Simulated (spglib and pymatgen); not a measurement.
**Dy3GaNiSe7 structure problem**

Space group P6₃ (No. 173); a = b = 9.9863 Å, c = 6.4978 Å, α = β = 90.00°, γ = 120.00°

```json
[
 {"atom": "Dy", "site": "6c", "symmetry": "1", "x": "0.3741", "y": "0.2145", "z": "0.3218"},
 {"atom": "Ga", "site": "2b", "symmetry": "3..", "x": "0.3333", "y": "0.6667", "z": "0.3964"},
 {"atom": "Ni", "site": "2a", "symmetry": "3..", "x": "0.0000", "y": "0.0000", "z": "0.4968"},
 {"atom": "Se", "site": "6c", "symmetry": "1", "x": "0.5200", "y": "0.0818", "z": "0.0553"},
 {"atom": "Se", "site": "2b", "symmetry": "3..", "x": "0.3333", "y": "0.6667", "z": "0.0261"},
 {"atom": "Se", "site": "6c", "symmetry": "1", "x": "0.1041", "y": "0.2348", "z": "0.2311"}
]
```

Question: With the formal charges Dy +3, Ga +3, Ni +2, Se -2, give the electrostatic site potentials and the Ewald energy per formula unit.

Answer: Ewald energy -291.49 eV per Dy3GaNiSe7 (-28124 kJ/mol). Potentials: Dy (6c) -24.06 V, Ga (2b) -27.72 V, Ni (2a) -16.46 V, Se (6c at 0.520, 0.082, 0.055) 16.70 V, Se (2b) 17.42 V, Se (6c at 0.104, 0.235, 0.231) 19.22 V (zero of potential: the cell average). This is the point-charge term alone, without repulsion, polarisation or covalency.

Coordinates from mp-1191327 of the Materials Project (computed, not measured). Worked out with spglib and pymatgen to 0.01 Å.
